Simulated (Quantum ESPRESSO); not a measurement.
## Worked example: self-consistent single point of MoTe₂ (P6_3/mmc, 6 atoms in the cell) in Quantum ESPRESSO

Method: PBE, PSlibrary PAW (PBE) pseudopotentials (plane waves; Quantum ESPRESSO).

Input as run:

```fortran
&CONTROL
   calculation = 'scf'
   prefix = 'run'
   outdir = './work'
   pseudo_dir = './'
   tprnfor = .true.
   tstress = .true.
/
&SYSTEM
   ibrav = 4
   celldm(1) = 6.64518411
   celldm(3) = 3.9659090987
   nat = 6
   ntyp = 2
   ecutwfc = 55
   ecutrho = 330
   occupations = 'smearing'
   smearing = 'fermi-dirac'
   degauss = 0.0036749
/
&ELECTRONS
   conv_thr = 1.0d-9
/
ATOMIC_SPECIES
Te   127.6000  Te.pbe-n-kjpaw_psl.1.0.0.UPF
Mo    95.9500  Mo.pbe-spn-kjpaw_psl.1.0.0.UPF
ATOMIC_POSITIONS {alat}
Te    0.00000000    0.57735027    3.48603410
Te    0.50000000    0.28867514    1.50307955
Te    0.50000000    0.28867514    0.47987500
Te    0.00000000    0.57735027    2.46282955
Mo    0.00000000    0.57735027    0.99147728
Mo    0.50000000    0.28867514    2.97443182
K_POINTS {automatic}
6 6 2  0 0 0
```

Log, with long lists cut:

```
     file Te.pbe-n-kjpaw_psl.1.0.0.UPF: wavefunction(s)  5S 5P renormalized
     file Mo.pbe-spn-kjpaw_psl.1.0.0.UPF: wavefunction(s)  4S 4D renormalized
     G-vector sticks info
     --------------------
     sticks:   dense  smooth     PW     G-vecs:    dense   smooth      PW
     Sum        1003     673    199               101943    55613    8977

     bravais-lattice index     =            4
     lattice parameter (alat)  =       6.6452  a.u.
     unit-cell volume          =    1007.8466 (a.u.)^3
     number of atoms/cell      =            6
     number of atomic types    =            2
     number of electrons       =        52.00
     number of Kohn-Sham states=           31
     kinetic-energy cutoff     =      55.0000  Ry
     charge density cutoff     =     330.0000  Ry
     scf convergence threshold =      1.0E-09
     mixing beta               =       0.7000
     number of iterations used =            8  plain     mixing
     Exchange-correlation= SLA  PW   PBX  PBC
                           (   1   4   3   4   0   0   0)

     crystal axes: (cart. coord. in units of alat)
               a(1) = (   1.000000   0.000000   0.000000 )
               a(2) = (  -0.500000   0.866025   0.000000 )
               a(3) = (   0.000000   0.000000   3.965909 )

     reciprocal axes: (cart. coord. in units 2 pi/alat)
               b(1) = (  1.000000  0.577350 -0.000000 )
               b(2) = (  0.000000  1.154701  0.000000 )
               b(3) = (  0.000000 -0.000000  0.252149 )

     ./Te.pbe-n-kjpaw_psl.1.0.0.UPF
     Pseudo is Projector augmented-wave + core cor, Zval =  6.0
     Shape of augmentation charge: PSQ
     Using radial grid of 1245 points,  6 beta functions with:
     Q(r) pseudized with 0 coefficients

     ./Mo.pbe-spn-kjpaw_psl.1.0.0.UPF
     Pseudo is Projector augmented-wave + core cor, Zval = 14.0
     Shape of augmentation charge: PSQ
     Using radial grid of 1229 points,  6 beta functions with:
     Q(r) pseudized with 0 coefficients

     atomic species   valence    mass     pseudopotential
     Te                6.00   127.60000     Te( 1.00)
     Mo               14.00    95.95000     Mo( 1.00)

     24 Sym. Ops., with inversion, found (12 have fractional translation)

   Cartesian axes

     site n.     atom                  positions (alat units)
         1        Te     tau(   1) = (   0.0000000   0.5773503   3.4860341  )
         2        Te     tau(   2) = (   0.5000000   0.2886751   1.5030796  )
         3        Te     tau(   3) = (   0.5000000   0.2886751   0.4798750  )
         4        Te     tau(   4) = (   0.0000000   0.5773503   2.4628295  )
         5        Mo     tau(   5) = (   0.0000000   0.5773503   0.9914773  )
         6        Mo     tau(   6) = (   0.5000000   0.2886751   2.9744318  )

     number of k points=    14  Fermi-Dirac smearing, width (Ry)=  0.0037
                       cart. coord. in units 2pi/alat
        k(    1) = (   0.0000000   0.0000000   0.0000000), wk =   0.0277778
        k(    2) = (   0.0000000   0.0000000  -0.1260745), wk =   0.0277778
        k(    3) = (   0.0000000   0.1924501   0.0000000), wk =   0.1666667
   [... 11 lines left out ...]

     Dense  grid:   101943 G-vectors     FFT dimensions: (  40,  40, 160)

     Smooth grid:    55613 G-vectors     FFT dimensions: (  32,  32, 128)

     Initial potential from superposition of free atoms

     starting charge      51.9974, renormalised to      52.0000

     Self-consistent Calculation

     iteration #  1     ecut=    55.00 Ry     beta= 0.70
     Davidson diagonalization with overlap
     ethr =  1.00E-02,  avg # of iterations =  2.1

     total energy              =   -2177.58937171 Ry
     estimated scf accuracy    <       1.08333047 Ry

     iteration #  2     ecut=    55.00 Ry     beta= 0.70
     Davidson diagonalization with overlap
     ethr =  2.08E-03,  avg # of iterations =  5.9

     total energy              =   -2176.90238643 Ry
     estimated scf accuracy    <      14.13131559 Ry

     iteration #  3     ecut=    55.00 Ry     beta= 0.70
     Davidson diagonalization with overlap
     ethr =  2.08E-03,  avg # of iterations =  5.9

     total energy              =   -2178.31400858 Ry
     estimated scf accuracy    <       0.20524982 Ry

   [... 9 blocks of this kind left out ...]

     iteration # 13     ecut=    55.00 Ry     beta= 0.70
     Davidson diagonalization with overlap
     ethr =  5.58E-12,  avg # of iterations =  6.1

     total energy              =   -2178.36493960 Ry
     estimated scf accuracy    <          2.3E-09 Ry

     iteration # 14     ecut=    55.00 Ry     beta= 0.70
     Davidson diagonalization with overlap
     ethr =  4.34E-12,  avg # of iterations =  2.3

     End of self-consistent calculation

          k = 0.0000 0.0000 0.0000 (  6921 PWs)   bands (ev):

   -50.7564 -50.7559 -24.9322 -24.9321 -24.8034 -24.8034 -24.8033 -24.8033
    -2.9974  -2.6743  -2.1315  -1.6234   4.1531   5.4601   6.9513   8.2223
     8.2223   8.2373   8.2373   9.0111   9.0111   9.0237   9.0476   9.0476
     9.7663  10.1011  12.9856  12.9856  13.1136  13.1136  13.2038

          k = 0.0000 0.0000-0.1261 (  6962 PWs)   bands (ev):

   -50.7563 -50.7563 -24.9323 -24.9323 -24.8033 -24.8033 -24.8033 -24.8033
    -2.8736  -2.8736  -1.8433  -1.8433   4.6558   4.6558   8.0369   8.0369
     8.2297   8.2297   8.2297   8.2297   9.0294   9.0294   9.0294   9.0294
    10.0165  10.0165  13.0208  13.0208  13.0208  13.0208  13.3622

   [... 12 blocks of this kind left out ...]

     the Fermi energy is    10.4683 ev

!    total energy              =   -2178.36493960 Ry
     estimated scf accuracy    <          1.2E-10 Ry
     smearing contrib. (-TS)   =      -0.00000221 Ry
     internal energy E=F+TS    =   -2178.36493738 Ry

     The total energy is F=E-TS. E is the sum of the following terms:
     one-electron contribution =    -179.01872208 Ry
     hartree contribution      =     115.27693472 Ry
     xc contribution           =    -105.54154593 Ry
     ewald contribution        =    -215.30185862 Ry
     one-center paw contrib.   =   -1793.77974548 Ry

     convergence has been achieved in  14 iterations

     Forces acting on atoms (cartesian axes, Ry/au):

     atom    1 type  1   force =     0.00000000    0.00000000    0.01114429
     atom    2 type  1   force =     0.00000000    0.00000000    0.01114429
     atom    3 type  1   force =    -0.00000000   -0.00000000   -0.01114429
     atom    4 type  1   force =     0.00000000   -0.00000000   -0.01114429
     atom    5 type  2   force =     0.00000000   -0.00000000    0.00000000
     atom    6 type  2   force =    -0.00000000   -0.00000000    0.00000000

     Total force =     0.022289     Total SCF correction =     0.000022

          total   stress  (Ry/bohr**3)                   (kbar)     P=       33.45
   0.00020603  -0.00000000   0.00000000           30.31       -0.00        0.00
  -0.00000000   0.00020603   0.00000000           -0.00       30.31        0.00
   0.00000000   0.00000000   0.00027013            0.00        0.00       39.74

   JOB DONE.
```

The run converged in 14 iterations.

The starting cell has typed, rounded lattice constants, without a prior relaxation at this level. Its lattice was rescaled by a random factor within 2.5 % of one. With a pressure of about 3 GPa the cell is away from its equilibrium volume at this level.

Cost on one core of a shared machine: roughly 2 min.
